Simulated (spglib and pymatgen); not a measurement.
# RbMgCl₃ structure problem

RbMgCl3: hexagonal, a = 7.0952 Å, b = 7.0952 Å, c = 17.6088 Å, α = 90.00°, β = 90.00°, γ = 120.00°.

Problem. Give the spacings of the planes (130) and (-1 2 2) and the angle between them.

Solution. d(130) = 1.704 Å, d(-1 2 2) = 3.291 Å, angle between normals 48.1°; both lie in the zone [6 -2 5].

Problem. Give the spacings of the planes (112) and (-2 3 3) and the angle between them.

Solution. d(112) = 3.291 Å, d(-2 3 3) = 2.160 Å, angle between normals 65.2°; both lie in the zone [-3 -7 5].

Problem. Compute d for (1 -2 1) and (110) and their interplanar angle.

Solution. d(1 -2 1) = 3.478 Å, d(110) = 3.548 Å, angle between normals 119.4°; both lie in the zone [-1 1 3].

The structure is the DFT-relaxed one (GGA, GGA+U or r2SCAN) of Materials Project entry mp-662499. Analysis: spglib and pymatgen, 0.01 Å.
